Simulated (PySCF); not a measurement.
Exercise with solution: oscillator strength and radiative lifetime

C₄H₇BO, SMILES CC1=CB(O)C1.

Coordinates come from a PBE0-D3(BJ)/def2-SVP optimisation. The structure was generated by enumeration, and PubChem lists no compound with its InChIKey, so it may never have been made. Other conformers were not sampled.

TDDFT-ωB97X/def2-SVPD run with PySCF 2.14.0 puts the first singlet state with f over 0.02 at 6.25 eV (vertical), with the transition dipole (-0.521, -1.072, 0.000) in atomic units.

Task: Find the oscillator strength, the wavelength and the radiative lifetime that this transition would have in vacuum if emission retraced absorption.

Result: 
|μ|² = 1.4206 au, so |μ| = 3.03 D. ΔE = 6.25/27.211 = 0.2297 hartree. f = (2/3) ΔE |μ|² = 0.218 (the program prints 0.218).
λ = 1239.84/6.25 = 198 nm; ν = 50410 cm⁻¹.
Einstein's coefficient A = 0.6670 ν² f s⁻¹ (ν in cm⁻¹) = 3.7e8 s⁻¹, so τ = 1/A = 2.7 ns. This state is S2; the lower singlet has f = 0.000. The figure is the radiative limit of this one transition; relaxation, internal conversion, crossing to triplets and a medium change what is measured.
